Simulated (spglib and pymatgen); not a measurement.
Given:

```yaml
crystal:
  lattice:
    - [-1.77209, 1.77209, 4.38851]
    - [1.77209, -1.77209, 4.38851]
    - [1.77209, 1.77209, -4.38851]
  atoms:
    - { symbol: Sc, position: [0.00000, 0.00000, 0.00000] }
    - { symbol: Au, position: [0.66311, 0.66311, 0.00000] }
    - { symbol: Au, position: [0.33689, 0.33689, 0.00000] }
```

Problem. Reduce this cell to its standard setting and name the space group.

Solution. Tetragonal, point group 4/mmm, Pearson symbol tI6; the primitive cell holds 3 atoms. Sites, in one of the equivalent choices of origin:

Space group I4/mmm (No. 139); a = b = 3.5442 Å, c = 8.7770 Å, α = β = γ = 90.00°

| atom | site | symmetry | x | y | z |
|---|---|---|---|---|---|
| Sc | 2a | 4/mmm | 0.0000 | 0.0000 | 0.0000 |
| Au | 4e | 4mm | 0.0000 | 0.0000 | 0.3369 |

Structure: Materials Project mp-1018148, relaxed with DFT. By spglib and pymatgen, symprec 0.01 Å.
